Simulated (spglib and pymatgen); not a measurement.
## Lu2Pt in Pnma

Space group Pnma (No. 62); a = 6.943 Å, b = 4.653 Å, c = 8.540 Å, α = 90.00°, β = 90.00°, γ = 90.00°

| atom | site | symmetry | x | y | z |
|---|---|---|---|---|---|
| Lu | 4c | .m. | 0.1442 | 0.7500 | 0.0786 |
| Lu | 4c | .m. | 0.4891 | 0.2500 | 0.1673 |
| Pt | 4c | .m. | 0.2415 | 0.7500 | 0.4045 |

Question: How many optical modes are there at Γ, of which symmetry, and which show in IR and Raman spectra?

Answer: Point group mmm, 12 atoms in the primitive cell, 36 modes. Γ = 6Ag + 3B1g + 6B2g + 3B3g + 3Au + 6B1u + 3B2u + 6B3u. Acoustic: B1u + B2u + B3u. IR active: 5B1u + 2B2u + 5B3u. Raman active: 6Ag + 3B1g + 6B2g + 3B3g. Silent: 3Au. (Labels as in phonopy's character tables, standard setting.)

Question: State what symmetry allows for the dielectric, piezoelectric and elastic tensors.

Answer: 
- Point group: mmm
- Centre of inversion: yes
- Chiral (Sohncke) group: no
- Spontaneous polarisation: forbidden
- Dielectric tensor: 3 independent; non-zero ε11, ε22, ε33
- Piezoelectric tensor: all zero
- Elastic tensor: 9 independent; non-zero C11, C12, C13, C22, C23, C33, C44, C55, C66

(Cartesian frame: a along x, b in the xy plane; Voigt indices.)

The structure is the DFT-relaxed one (GGA, GGA+U or r2SCAN) of Materials Project entry mp-1102319. Analysis: spglib and pymatgen, 0.01 Å.
